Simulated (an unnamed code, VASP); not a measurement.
# Zr2C: VASP beside the unnamed code

Wanted: the spread between two codes on one cell, functional and k mesh. Of the first pair: The structure shown is the start of the unnamed-code relaxation below; VASP solves that cell, so the two are compared at the walk's first step.

Calculated with the unnamed code; plane waves, with VASP 6.6.1 beside it; PBEsol.

## Step 1: Starting point

The cell holds 12 atoms: 8 Zr and 4 C. Its edges and angles: a = 6.600 Å, b = 6.600 Å, c = 17.400 Å, α = 90.0°, β = 90.0°, γ = 120.0°. It derives from Zr2C1. Kind MXene sheet; termination bare; lattice typed, then relaxed in the plane. Vacuum lies along c.

## Step 2: unnamed code: relaxation, PBEsol

The unnamed code runs on its default PAW (the set named soft_2) files.

The two programs are compared at the cell with which this relaxation starts, whose forces are those of its first step.

File input.yaml:

```yaml
crystal:
  lattice:
    - [6.6, 0.0, 0.0]
    - [-3.3, 5.715767665, 0.0]
    - [0.0, 0.0, 17.4]
  atoms:
    - { symbol: Zr, position: [0.333333333, 0.666666667, 0.568965517] }
    - { symbol: Zr, position: [0.333333333, 0.166666667, 0.568965517] }
    - { symbol: Zr, position: [0.833333333, 0.666666667, 0.568965517] }
    - { symbol: Zr, position: [0.833333333, 0.166666667, 0.568965517] }
    - { symbol: C, position: [0.166666667, 0.333333333, 0.5] }
    - { symbol: C, position: [0.166666667, 0.833333333, 0.5] }
    - { symbol: C, position: [0.666666667, 0.333333333, 0.5] }
    - { symbol: C, position: [0.666666667, 0.833333333, 0.5] }
    - { symbol: Zr, position: [0.0, 0.0, 0.431034483] }
    - { symbol: Zr, position: [0.0, 0.5, 0.431034483] }
    - { symbol: Zr, position: [0.5, 0.0, 0.431034483] }
    - { symbol: Zr, position: [0.5, 0.5, 0.431034483] }
kpoints:
  mp_grid: { grid: [6, 6, 1] }
scf:
  occupations: { method: fermi_dirac, width: 0.05 }
  n_extra_bands: 11
hamiltonian:
  xc: pbesol
  pseudopotentials: { kind: paw }
output:
  forces: true
  write_potential: true
  volumetric_format: []
relax:
  f_tol: 0.03
  max_steps: 45
  cell: { fix: [c, alpha, beta] }
```

Started as:

```sh
> dft run input.yaml --threads 4 --pin off --max-ram 12288MiB --backend cpu --events-out ev --progress --plain --runs-dir out
```

Numbers of over 12 decimals in the logs are rounded to 6 here.

What it wrote:

```text
scf.n_extra_bands = 11 over 56 filled bands (N_el = 112.0): the run solves 67 bands
Engine: dft, aarch64-unknown-linux-gnu
Pseudopotentials: kind: paw
Pseudopotential: Zr, paw, valence charge 12, recommended cutoff 420 eV (normal), Zr.paw
Pseudopotential: C, paw, valence charge 4, recommended cutoff 420 eV (normal), C.paw
Functional definition: PBEsol
  exchange = pbesol_x
  correlation = pbesol_c
Crystal: 12 atoms, lattice volume = 656.399 Å³
Basis set: ecut = 420 eV, 12695 PW (Γ), exchange–correlation on 90×90×240 points (8 copies of the dense FFT grid, shifted against one another)
Bands: 67, of which v1, the nominal top of the filled ones, is band 56 counted from 1 (55 counted from 0)
Symmetry: 48 space group operations
Space group: P-3m1 (ITA 164), of the structure as read, at distance tolerance 8.7e-5 Å
k-points: 7 of 36
Non-local potential: Zr, projectors of the file, l = 0: 3, l = 1: 2, l = 2: 2, l = 3: 2
Non-local potential: C, projectors of the file, l = 0: 2, l = 1: 2, l = 2: 1
PAW form: soft (Blöchl's): semilocal exchange-correlation on the pseudo side does not see the compensation charge
PAW frozen core: Zr, regenerated for the run's functional, and the local potential with it (the file was generated under x = pbe(κ = 0.804, μ = 0.219515), c = pbe(β = 0.066725))
PAW frozen core: C, regenerated for the run's functional, and the local potential with it (the file was generated under x = pbe(κ = 0.804, μ = 0.219515), c = pbe(β = 0.066725))
PAW one-centre angular grid: Zr, 590 points (default); XC on 64 Gauss nodes
PAW one-centre angular grid: C, 110 points (default); XC on 64 Gauss nodes
Initial density: superposition of atomic densities (neutral atoms: chi_scale 0, normalization atom), corrected by the library's trained network
Initial wavefunctions: pseudopotential atomic-orbital guess
Functional: x = pbesol(κ = 0.804, μ = 0.123457), c = pbesol(β = 0.046)
SCF iter   1: F=—  HF=-34016.231719 eV  |F-HF|=—  |Δ(HF+E_count)|=         —  Δρ=3.23e-3  dr2=7.48e-2  ethr=1.77e-3  ⟨swp⟩=9.0  Hψ=2261  notcnv=0
preconditioner: auto → LDOS  [metal: Δε(μ)=0.039 eV  Ē_g=4.784 eV  σ=0.050 eV  W_gap=0.19  n_scr=82 (ndim 8)  ℏωp=10.0 eV  f_vac=0.582  D(μ)=18.31/eV (n_scr^D=138)  β→1.0]
SCF iter   2: F=—  HF=-34016.240459 eV  |F-HF|=—  |Δ(HF+E_count)|=   8.74e-3  Δρ=1.35e-3  dr2=1.66e-2  ethr=6.68e-5  ⟨swp⟩=3.7  Hψ=1215  notcnv=0  defer=2
SCF iter   3: F=—  HF=-34016.237854 eV  |F-HF|=—  |Δ(HF+E_count)|=   2.60e-3  Δρ=4.08e-4  dr2=2.99e-3  ethr=1.48e-5  ⟨swp⟩=2.0  Hψ=830  notcnv=0  defer=2
SCF iter   4: F=—  HF=-34016.237730 eV  |F-HF|=—  |Δ(HF+E_count)|=   1.24e-4  Δρ=1.37e-4  dr2=2.06e-4  ethr=2.67e-6  ⟨swp⟩=3.0  Hψ=964  notcnv=0  defer=2
SCF iter   5: F=—  HF=-34016.237751 eV  |F-HF|=—  |Δ(HF+E_count)|=   2.08e-5  Δρ=3.84e-5  dr2=3.60e-5  ethr=1.84e-7  ⟨swp⟩=2.0  Hψ=644  notcnv=0  defer=2
SCF iter   6: F=—  HF=-34016.237501 eV  |F-HF|=—  |Δ(HF+E_count)|=   2.50e-4  Δρ=2.33e-5  dr2=4.74e-6  ethr=3.22e-8  ⟨swp⟩=2.0  Hψ=647  notcnv=0  defer=2
SCF iter   7: F=—  HF=-34016.237501 eV  |F-HF|=—  |Δ(HF+E_count)|=   1.84e-7  Δρ=6.10e-6  dr2=4.98e-7  ethr=4.23e-9  ⟨swp⟩=2.4  Hψ=815  notcnv=0  defer=2
SCF iter   8: F=-34016.237501 eV  HF=-34016.237501 eV  |F-HF|=4.45e-9  |Δ(HF+E_count)|=   2.07e-7  Δρ=1.58e-6  dr2=1.61e-8  ethr=8.93e-11  ⟨swp⟩=11.7  Hψ=3709  notcnv=0
SCF 1 converged in 8 iterations: F = -34016.237501 eV  dr2 = 1.61e-8
  greatest PAW one-centre occupation: 0.997 electrons in one spin orbital (limit 2), on the Zr atom at site 11 (counted from 0), in its partial waves of l = 0
relax step   1: F+E_penalty+E_count = -34016.23750137 eV  Δ(F+E_penalty+E_count) = +0.000e0 eV  max|allowed force component| = 7.882e-1 eV/Å  Δτ_max = 0.0000 Å  P = -0.066 GPa  Ω = 656.399 Å³  fix = [c, alpha, beta]  reactions: c +1.846 GPa  (8 SCF iters, dr2 threshold 1.00e-7 eV, accepted)
Crystal: 12 atoms, lattice volume = 593.903 Å³
Basis set: ecut = 420 eV, 11627 PW (Γ), exchange–correlation on 90×90×240 points (8 copies of the dense FFT grid, shifted against one another)
Initial density: handed on by an earlier stage of this run
Initial wavefunctions: those handed on with the density
iter 1 solved again at ethr=1.12e-3 eV; its pass at ethr=3.10e-3 eV (dr2=1.26e0 eV) is discarded
SCF iter   1: F=—  HF=-34015.792145 eV  |F-HF|=—  |Δ(HF+E_count)|=         —  Δρ=1.19e-2  dr2=1.27e0  ethr=1.12e-3  ⟨swp⟩=2.0  Hψ=2560  notcnv=0
preconditioner: auto → LDOS  [metal: Δε(μ)=0.011 eV  Ē_g=4.553 eV  σ=0.050 eV  W_gap=0.06  n_scr=82 (ndim 8)  ℏωp=10.6 eV  f_vac=0.558  D(μ)=18.74/eV (n_scr^D=138)  β→1.0]
SCF iter   2: F=—  HF=-34015.631021 eV  |F-HF|=—  |Δ(HF+E_count)|=   1.61e-1  Δρ=7.84e-3  dr2=9.09e-1  ethr=1.12e-3  ⟨swp⟩=2.9  Hψ=900  notcnv=0
[...]
basis re-selected at this cell: Δ(F+E_penalty+E_count) = +4.540e-3 eV, ΔP = -0.010 GPa vs the last step (what re-selecting the basis moved, of the pressure what is left beyond the Pulay correction that the steps carried, after the strain that the cell walked since its last selection, with what the two solves' SCF thresholds leave and, on support functions, any second-order correction that the steps lacked; it is no m [...]
WARN: The output density's exchange-correlation potential varies sharply where the density is thin. Do not read a vacuum level from v_tot or v_xc, or from such a field of the output density. On a cell that repeats whose density bears no net charge and no dipole along the vacuum's axis use v_es (v_loc + v_h of the components); under efield.dipole_correction with no amplitude use v_es + v_field, which holds any externa [...]
SCF converged after 6 iterations
Free energy (F): -34016.522114 eV
Harris-Foulkes:  -34016.522114 eV  (|F-HF|=5.09e-11)
Internal energy: -34016.382311 eV  (E = F + TS)
E sigma→0 (E₀):  -34016.452213 eV
Entropy (-TS):   -0.139804 eV (-11.650 meV/atom)
Fermi energy:    1.753539 eV
--- Per-component energies (eV) ---
  E_band       = -2043.558585
  E_kinetic    = 3028.677233
  E_local      = -55731.848488  (includes V_loc(G=0)·N_el)
  E_nonlocal   = 758.910138
  E_hartree    = 26170.303360
  E_xc         = -1476.818412
  E_vxc        = -1763.172201  (∫ρ·V_xc dr)
  E_paw        = -23579.914728  (= ΣΔE_a)
  E_vpaw       = -676.732836  (= ΣTr[D̂ρ^β])
  E_aug_tail   = 0.000205  (compensation charges beyond the density's cutoff)
  E_ewald      = 16812.898216
  E_core_change = 1.410166  (= ΣΔE_core)
  E_smearing   = -0.139804  (= −TS)
  E_closure    = 0.000000  (closes the sum)
  Σ components = -34016.522114   (vs F -34016.522114, Δ=0.00e0)
--- Forces (eV/Å), atoms counted from 1 ---
  atom   1  Zr     0.00000000     0.00000000     0.00008347
  atom   2  Zr    -0.00000000     0.00000000     0.00008347
  atom   3  Zr     0.00000000     0.00000000     0.00008347
  atom   4  Zr     0.00000000     0.00000000     0.00008347
  atom   5  C      0.00000000    -0.00000000     0.00000000
  atom   6  C      0.00000000     0.00000000     0.00000000
  atom   7  C      0.00000000     0.00000000     0.00000000
  atom   8  C      0.00000000     0.00000000     0.00000000
  atom   9  Zr     0.00000000    -0.00000000    -0.00008347
  atom  10  Zr    -0.00000000    -0.00000000    -0.00008347
  atom  11  Zr     0.00000000    -0.00000000    -0.00008347
  atom  12  Zr    -0.00000000    -0.00000000    -0.00008347
  max |Σ_I F_I| component: 3.47e-18 eV/Å
--- Stress (GPa, compression-positive) ---
       -0.012228      -0.000000      -0.000000
       -0.000000      -0.012228      -0.000000
       -0.000000      -0.000000      -0.000243
  P = ⅓ Tr σ = -0.0082 GPa (-0.082 kbar)
--- Band table (eV; the first three rows and the last of 7) ---
  k-point 0: bands = [... 52 lower, 1.2522, 1.9214, 2.2991, 2.2991, 2.2991, 2.3248, 2.3248, 2.3248, ... 7 higher]
  k-point 1: bands = [... 52 lower, 1.2156, 1.9692, 2.0208, 2.1353, 2.1652, 2.1652, 2.2226, 2.2226, ... 7 higher]
  k-point 2: bands = [... 52 lower, 1.1392, 1.3675, 1.6463, 1.7987, 1.8164, 1.8164, 1.9872, 1.9872, ... 7 higher]
  k-point 6: bands = [... 52 lower, 1.1462, 1.1462, 1.5458, 1.6389, 1.6389, 1.8026, 1.8026, 1.8026, ... 7 higher]
--- Relaxed structure (5 steps of the walk, 4 accepted, 1 SCFs on fresh bases) ---
  F+E_penalty+E_count = -34016.52211429 eV   max|allowed force component| = 8.347e-5 eV/Å   (the final SCF, on the basis selected at the relaxed cell)
  cell:  # Å, volume = 630.9450 Å³
    - [6.470768, 0.0, 0]
    - [-3.235384, 5.603849, 0]
    - [0, 0, 17.4]
  atoms:
    - { symbol: Zr, position: [0.333333, 0.666667, 0.572435] }
    - { symbol: Zr, position: [0.333333, 0.166667, 0.572435] }
    - { symbol: Zr, position: [0.833333, 0.666667, 0.572435] }
    - { symbol: Zr, position: [0.833333, 0.166667, 0.572435] }
    - { symbol: C, position: [0.166667, 0.333333, 0.5] }
    - { symbol: C, position: [0.166667, 0.833333, 0.5] }
    - { symbol: C, position: [0.666667, 0.333333, 0.5] }
    - { symbol: C, position: [0.666667, 0.833333, 0.5] }
    - { symbol: Zr, position: [0, 0, 0.427565] }
    - { symbol: Zr, position: [0, 0.5, 0.427565] }
    - { symbol: Zr, position: [0.5, 0, 0.427565] }
    - { symbol: Zr, position: [0.5, 0.5, 0.427565] }
```

Elapsed: 29 s, on 4 threads of Arm Neoverse V1, shared host; peak memory 1.5 GiB.

Reading the cycles: dr2 is the Hartree energy of the density residual (eV), the measure of convergence; HF is the Harris–Foulkes estimate of the energy, which meets the free energy F at convergence.

(Continued in part 2 of 2.)

[Lines on the potential files, build, host, timing and source positions are cut from VASP's logs without a mark.]

[Logs are printed without paths, hosts, clocks, repeated set-up lines and the standing remarks that a program may print on its own settings, such as how far it seeks lower states.]

[Hosts, paths, dates, database ids (printed as entryN), source tags and the programs' standing remarks are cut or masked in the printed files.]

[VASP runs that did not converge can be left out without a line of their own.]
